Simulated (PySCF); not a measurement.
PySCF input file for BClH4O2SSi, SMILES OB(O)S[SiH2]Cl, PBE-D3(BJ)/def2-SVP. Geometry optimised at PBE-D3(BJ)/def2-SVP. This is a generated structure with no PubChem entry under its InChIKey; it may be hypothetical. The values are those of a single conformer.

```python
import numpy as np
from pyscf import gto, scf, dft, df
from pyscf.hessian import thermo

mol = gto.M(
    atom='''
    Si    1.26928020   -0.68373176    0.36798251
    Cl    1.86564757    0.14284159   -1.44763059
    S    -0.26135059    0.48134649    1.33728122
    B    -1.67466167    0.16499465    0.18246303
    O    -2.87096169    0.81158129    0.34185691
    O    -1.50688232   -0.72662255   -0.83761970
    H     0.83345824   -2.09280058    0.12456434
    H     2.43512627   -0.62412867    1.30709866
    H    -2.87390944    1.44398016    1.08108676
    H    -2.30293668   -0.78930006   -1.39749724
    ''',
    basis='def2-SVP',
    charge=0,
    spin=0,
    max_memory=1600,
    verbose=3,
)
mf = dft.RKS(mol, xc='pbe').density_fit(auxbasis='def2-universal-jkfit')
mf.disp = 'd3bj'
mf.grids.level = 3
mf.conv_tol = 1e-11
mf.max_cycle = 100
mf.kernel()

# [left out here: the lines that compute and print the analytic Hessian (its translational invariance restored by hand, since the grid's response is missing), thermochemistry and intensities]
```

Output:

```
converged SCF energy = -1324.60719531334

WARN: DFTD3 does not support analytical Hessian, using finite difference


WARN: Mole.unit (angstrom) is changed to Bohr

Mode                                 0                   1                   2
Irrep
Freq [cm^-1]                       32.5544             59.8413            128.4576
Reduced mass [au]                   7.8681              8.3655              5.5232
Force const [Dyne/A]                0.0049              0.0177              0.0537
Char temp [K]                      46.8385             86.0982            184.8218
Normal mode                   x     y     z       x     y     z       x     y     z
       0  Si                -0.02 -0.00 -0.00    0.01  0.02  0.04   -0.08 -0.07 -0.04
       1  Cl                 0.06 -0.04  0.00   -0.09 -0.04 -0.02   -0.02  0.03  0.03
       2   S                 0.00  0.05 -0.03   -0.00 -0.01  0.05    0.04  0.06 -0.00
       3   B                -0.02  0.01  0.01    0.04  0.02 -0.02    0.04  0.00  0.01
       4   O                -0.07 -0.10  0.11    0.02 -0.03 -0.03    0.01 -0.04 -0.03
       5   O                 0.01  0.09 -0.06    0.12  0.09 -0.07    0.09 -0.02  0.04
       6   H                -0.06  0.01  0.00    0.06 -0.01  0.11   -0.22 -0.01 -0.11
       7   H                -0.03 -0.03  0.02    0.04  0.10 -0.01   -0.07 -0.24 -0.05
       8   H                -0.10 -0.17  0.17   -0.04 -0.09  0.02   -0.03 -0.03 -0.04
       9   H                -0.02  0.05 -0.01    0.14  0.09 -0.10    0.10 -0.08  0.03
Mode                                 3                   4                   5
Irrep
Freq [cm^-1]                      174.9933            314.1469            381.2344
Reduced mass [au]                  13.7229              5.5791              4.6751
Force const [Dyne/A]                0.2476              0.3244              0.4003
Char temp [K]                     251.7765            451.9875            548.5114
Normal mode                   x     y     z       x     y     z       x     y     z
       0  Si                 0.05 -0.05  0.05   -0.06  0.05  0.01    0.01  0.01  0.00
       1  Cl                -0.07  0.03  0.06    0.00 -0.01 -0.00    0.00 -0.00 -0.01
       2   S                 0.04  0.02 -0.08   -0.03  0.01  0.02    0.05  0.03  0.08
       3   B                 0.01 -0.01 -0.05    0.06 -0.07 -0.05    0.04 -0.02  0.00
       4   O                 0.03 -0.00  0.03    0.13  0.00  0.07   -0.00 -0.07 -0.09
       5   O                -0.06 -0.01 -0.06   -0.02 -0.05 -0.08   -0.12  0.01 -0.05
       6   H                 0.07 -0.06  0.06   -0.15  0.08 -0.01   -0.14  0.06 -0.05
       7   H                 0.05 -0.02  0.05   -0.05 -0.03 -0.01    0.05 -0.14 -0.04
       8   H                 0.07 -0.02  0.05    0.28 -0.02  0.09   -0.14 -0.04 -0.11
       9   H                -0.11 -0.01  0.01   -0.04  0.01 -0.05   -0.24  0.14  0.10
Mode                                 6                   7                   8
Irrep
Freq [cm^-1]                      437.4176            485.4892            491.9407
Reduced mass [au]                   1.1407              8.9561              1.3241
Force const [Dyne/A]                0.1286              1.2437              0.1888
Char temp [K]                     629.3465            698.5109            707.7932
Normal mode                   x     y     z       x     y     z       x     y     z
       0  Si                -0.01  0.01 -0.00   -0.06  0.09 -0.04   -0.01  0.00 -0.00
       1  Cl                 0.00 -0.00 -0.00   -0.01 -0.03  0.06    0.00 -0.00  0.01
       2   S                -0.01 -0.01  0.01    0.08 -0.06 -0.04    0.01  0.01 -0.01
       3   B                 0.03  0.06 -0.05    0.01  0.01  0.02   -0.03 -0.08  0.07
       4   O                 0.02  0.03 -0.02   -0.01 -0.02 -0.02    0.03  0.05 -0.05
       5   O                 0.01  0.01 -0.00   -0.01  0.02  0.02   -0.02 -0.02  0.02
       6   H                 0.01  0.00 -0.01    0.07  0.03  0.03    0.03 -0.01  0.03
       7   H                -0.01  0.02  0.00   -0.10  0.22 -0.00   -0.00  0.06 -0.01
       8   H                -0.18 -0.41  0.35   -0.06  0.05 -0.08   -0.23 -0.52  0.44
       9   H                -0.25 -0.55  0.43   -0.03  0.02  0.05    0.15  0.34 -0.27
Mode                                 9                  10                  11
Irrep
Freq [cm^-1]                      548.0232            558.4009            574.9721
Reduced mass [au]                   2.2606              2.8287              3.9048
Force const [Dyne/A]                0.4000              0.5197              0.7606
Char temp [K]                     788.4833            803.4145            827.2568
Normal mode                   x     y     z       x     y     z       x     y     z
       0  Si                 0.08  0.05 -0.06    0.03 -0.03 -0.10    0.01 -0.00 -0.02
       1  Cl                -0.03 -0.04  0.05   -0.01 -0.02  0.05   -0.00 -0.01  0.01
       2   S                -0.02  0.00  0.00   -0.05  0.04  0.03   -0.01 -0.00  0.02
       3   B                -0.04 -0.02 -0.00    0.02 -0.03  0.04    0.08  0.17 -0.14
       4   O                -0.02  0.03  0.01    0.04 -0.01 -0.00   -0.01 -0.04  0.03
       5   O                 0.02 -0.01 -0.00   -0.01  0.02 -0.02   -0.03 -0.07  0.05
       6   H                -0.31  0.21 -0.29    0.34 -0.17  0.12    0.08 -0.02 -0.03
       7   H                 0.12 -0.41 -0.08    0.04  0.35 -0.13   -0.00  0.03 -0.01
       8   H                 0.03 -0.01  0.04    0.04  0.03 -0.04   -0.06 -0.13  0.10
       9   H                 0.05 -0.07 -0.04   -0.10 -0.00  0.10    0.13  0.28 -0.23
Mode                                12                  13                  14
Irrep
Freq [cm^-1]                      616.5851            691.8141            827.4492
Reduced mass [au]                   3.9222              1.0452              1.1207
Force const [Dyne/A]                0.8786              0.2947              0.4521
Char temp [K]                     887.1287            995.3664           1190.5152
Normal mode                   x     y     z       x     y     z       x     y     z
       0  Si                -0.02 -0.01 -0.01   -0.00 -0.00  0.00   -0.04  0.01  0.04
       1  Cl                 0.00  0.00  0.01    0.01  0.01  0.01    0.01 -0.01  0.00
       2   S                 0.07  0.02  0.06   -0.01 -0.02 -0.02   -0.00  0.00 -0.01
       3   B                -0.10 -0.02 -0.08    0.01  0.01 -0.00   -0.01 -0.01 -0.00
       4   O                -0.08  0.06  0.03    0.00 -0.00 -0.00    0.02 -0.01 -0.00
       5   O                 0.01 -0.06 -0.07   -0.00  0.01  0.01   -0.00  0.01  0.01
       6   H                 0.11 -0.07  0.11   -0.42  0.02  0.59    0.44 -0.06 -0.45
       7   H                 0.07  0.13 -0.12    0.40  0.04 -0.51    0.43 -0.15 -0.53
       8   H                 0.12  0.02  0.07   -0.03  0.00 -0.01   -0.06  0.02 -0.02
       9   H                 0.13 -0.26 -0.21   -0.00  0.02  0.02    0.01 -0.02 -0.01
Mode                                15                  16                  17
Irrep
Freq [cm^-1]                      900.8255            960.6373            975.9026
Reduced mass [au]                   1.0530              1.4886              1.3291
Force const [Dyne/A]                0.5035              0.8094              0.7458
Char temp [K]                    1296.0873           1382.1432           1404.1066
Normal mode                   x     y     z       x     y     z       x     y     z
       0  Si                -0.01  0.03 -0.02   -0.00  0.00  0.00   -0.01  0.00  0.00
       1  Cl                -0.00  0.00 -0.00   -0.00 -0.00 -0.00    0.00 -0.00 -0.00
       2   S                -0.00 -0.00  0.00   -0.00 -0.00 -0.00    0.00 -0.00 -0.00
       3   B                -0.00 -0.00  0.00    0.04  0.01  0.04    0.02 -0.01 -0.00
       4   O                 0.01 -0.00  0.00   -0.00  0.05  0.06   -0.09  0.03 -0.01
       5   O                -0.00  0.00  0.00    0.04 -0.08 -0.08    0.07 -0.05 -0.02
       6   H                 0.42 -0.20  0.48   -0.01  0.01 -0.02    0.06 -0.02 -0.00
       7   H                -0.06 -0.69  0.11   -0.00  0.02  0.00    0.03 -0.05 -0.04
       8   H                -0.05  0.01 -0.01   -0.73  0.22 -0.12    0.38 -0.08  0.11
       9   H                 0.01 -0.02 -0.02   -0.12  0.14  0.11   -0.33  0.51  0.44
Mode                                18                  19                  20
Irrep
Freq [cm^-1]                     1249.3202           1432.7132           2190.4954
Reduced mass [au]                   4.2043              8.6653              1.0324
Force const [Dyne/A]                3.8663             10.4798              2.9187
Char temp [K]                    1797.4936           2061.3552           3151.6351
Normal mode                   x     y     z       x     y     z       x     y     z
       0  Si                 0.00 -0.00 -0.01    0.00  0.00  0.00   -0.02  0.01 -0.02
       1  Cl                -0.00  0.00  0.00   -0.00 -0.00 -0.00    0.00  0.00 -0.00
       2   S                 0.01  0.00  0.01    0.00 -0.00 -0.00   -0.00 -0.00 -0.00
       3   B                -0.19 -0.03 -0.14   -0.13  0.17  0.14    0.00  0.00  0.00
       4   O                 0.09 -0.03  0.01    0.06 -0.04 -0.02   -0.00  0.00 -0.00
       5   O                 0.03  0.03  0.05    0.01 -0.06 -0.07   -0.00 -0.00 -0.00
       6   H                -0.03 -0.00  0.02    0.00  0.01 -0.01   -0.12 -0.35 -0.07
       7   H                -0.02  0.03  0.03    0.02 -0.02 -0.01    0.71  0.05  0.57
       8   H                -0.18  0.03 -0.06    0.16 -0.07  0.00    0.00 -0.00  0.00
       9   H                -0.13  0.25  0.23   -0.03 -0.01 -0.03   -0.00  0.00 -0.00
Mode                                21                  22                  23
Irrep
Freq [cm^-1]                     2210.0529           3725.0201           3761.2289
Reduced mass [au]                   1.0514              1.0650              1.0661
Force const [Dyne/A]                3.0257              8.7065              8.8862
Char temp [K]                    3179.7741           5359.4746           5411.5710
Normal mode                   x     y     z       x     y     z       x     y     z
       0  Si                 0.02  0.03  0.01   -0.00  0.00  0.00    0.00 -0.00 -0.00
       1  Cl                 0.00  0.00  0.00    0.00  0.00 -0.00   -0.00 -0.00  0.00
       2   S                 0.00  0.00  0.00    0.00 -0.00  0.00   -0.00  0.00  0.00
       3   B                 0.00  0.00  0.00   -0.00  0.00 -0.00   -0.00 -0.00 -0.00
       4   O                -0.00 -0.00 -0.00   -0.00  0.00  0.00    0.00 -0.04 -0.05
       5   O                 0.00 -0.00 -0.00   -0.05 -0.01 -0.04   -0.00  0.00  0.00
       6   H                -0.27 -0.85 -0.15    0.00 -0.00  0.00    0.00  0.00  0.00
       7   H                -0.29 -0.01 -0.23    0.00  0.00  0.00   -0.00  0.00  0.00
       8   H                 0.00 -0.00  0.00   -0.00 -0.00 -0.01   -0.03  0.63  0.73
       9   H                 0.00 -0.00 -0.00    0.78  0.08  0.57    0.01  0.00  0.00
temperature 298.1500 [K]
pressure 101325.00 [Pa]
Rotational constants [GHz] 3.06841 1.08189 0.91733
Symmetry number 1
Zero-point energy (ZPE) 0.05406 [Eh]   141934.025 [J/mol]
                           tot       elec      trans        rot        vib
Entropy [J/mol/K]       388.188      0.000    170.592    121.533     96.064
Cv [J/mol/K]            118.059      0.000     12.472     12.472     93.116
Cp [J/mol/K]            126.374      0.000     20.786     12.472     93.116
Internal energy [J/mol]                      3718.434   3718.434 156334.778
Internal energy [Eh]   -1324.54482  -1324.60720
Enthalpy [J/mol]                             6197.391   3718.434 156334.778
Enthalpy [Eh]          -1324.54387
Gibbs free energy [J/mol]                  -44664.467 -32516.554 127693.379
Gibbs free energy [Eh] -1324.58796
mode   freq/cm-1   IR/(km/mol)
   1       32.55         3.363
   2       59.84         0.033
   3      128.46         3.152
   4      174.99         7.195
   5      314.15         1.111
   6      381.23        13.601
   7      437.42       164.907
   8      485.49        42.899
   9      491.94        17.458
  10      548.02        59.390
  11      558.40        34.136
  12      574.97        57.040
  13      616.59        53.034
  14      691.81         1.029
  15      827.45       263.307
  16      900.83       110.209
  17      960.64       140.622
  18      975.90        92.064
  19     1249.32       459.150
  20     1432.71       214.765
  21     2190.50        86.037
  22     2210.05        78.906
  23     3725.02        77.128
  24     3761.23        88.174
max |gradient| / (hartree/bohr): 0.00011306526960593651
APT charges: [ 1.379  -0.5095 -0.6663  1.1473 -0.7753 -0.6968 -0.2487 -0.2536  0.3303
  0.2936]
```

The calculation finished and met its thresholds.
